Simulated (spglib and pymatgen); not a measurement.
# K₄BaNb₅O₁₅ structure problem

Space group C2/m (No. 12); a = 17.302 Å, b = 5.765 Å, c = 7.067 Å, α = γ = 90.00°, β = 105.79°

```csv
atom,site,symmetry,x,y,z
K,4i,m,0.3998,0.0000,0.5991
K,4i,m,0.2004,0.0000,0.7996
Ba,2a,2/m,0.0000,0.0000,0.0000
Nb,4i,m,0.2016,0.0000,0.3035
Nb,4i,m,0.3979,0.0000,0.0999
Nb,2c,2/m,0.5000,0.5000,0.5000
O,8j,1,0.1493,0.2487,0.0993
O,4f,-1,0.2500,0.2500,0.5000
O,8j,1,0.0498,0.2485,0.7016
O,4i,m,0.3000,0.0000,0.2003
O,4i,m,0.0995,0.0000,0.3978
O,2b,2/m,0.0000,0.5000,0.0000
```

Question: List the spots of the zero-order Laue zone for the beam along [211].

Answer: one of each Friedel pair, out to 0.73 1/Å (kinematic intensities, thin crystal, no double diffraction; above 0.5 % of the strongest):

| hkl | g (1/Å) | d (Å) | I (%) |
|---|---|---|---|
| 1 -1 -1 | 0.225 | 4.449 | 32 |
| 2 -2 -2 | 0.449 | 2.225 | 8.7 |
| 0 2 -2 | 0.455 | 2.199 | 11 |
| 1 1 -3 | 0.462 | 2.162 | 14 |
| 1 -3 1 | 0.548 | 1.823 | 100 |
| 2 0 -4 | 0.567 | 1.762 | 10 |
| 3 -3 -3 | 0.674 | 1.483 | 2.3 |
| 2 -4 0 | 0.704 | 1.420 | 3.3 |
| 3 -1 -5 | 0.729 | 1.372 | 3.4 |

The structure is the DFT-relaxed one (GGA, GGA+U or r2SCAN) of Materials Project entry mp-1224039. (spglib and pymatgen; tolerance 0.01 Å.)
